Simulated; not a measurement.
System: N vacancy in wurtzite Al0.75Sc0.25N, ordered (charge state +1). The step: one N atom jumps into the vacancy from a nearby N site; the atom moves 3.22 Å along (0.00, -1.00, 0.00) of the unit cell; the moving atom starts with neighbours Al at 1.92, 2 Al at 1.96; Sc at 2.14 Å and ends with Al at 1.92, 2 Al at 1.96; Sc at 2.14 Å. DFT values are from the program (plane-wave PAW, 420 eV unless said) in a cell of 96 host sites, spin-restricted, static, with no finite-size correction. The host is a small ordered model of a random alloy. The charge state is imposed; whether it is stable for some Fermi level was not computed. Forms of the defect that were not tried may lie lower. The start lies 0.62 eV above the lowest site run (PBE). For the PBE band: the saddle point's order was not checked, and it lies on a symmetry element of the cell, where a band can be held.

```json
[
 {"Level": "CHGNet universal potential (has no charge state), its own band", "Forward barrier (eV)": "1.38", "Cost of the band or of the saddle's single point": "-"},
 {"Level": "PBE, the Γ point alone, band relaxed", "Forward barrier (eV)": "2.60", "Cost of the band or of the saddle's single point": "around 13 core-minutes (rough)"},
 {"Level": "PBE, a 2×2×2 k-point mesh shifted by half a step, same geometries", "Forward barrier (eV)": "2.89", "Cost of the band or of the saddle's single point": "very roughly 4 core-minutes"},
 {"Level": "r2SCAN at 500 eV, the Γ point alone, same geometries", "Forward barrier (eV)": "(withheld)", "Cost of the band or of the saddle's single point": "around 80 core-seconds (rough)"}
]
```

### Question
What belongs in the gaps?

### Answer

- r2SCAN at 500 eV, the Γ point alone, same geometries, Forward barrier (eV): 2.93

The program is a code for electronic structure.
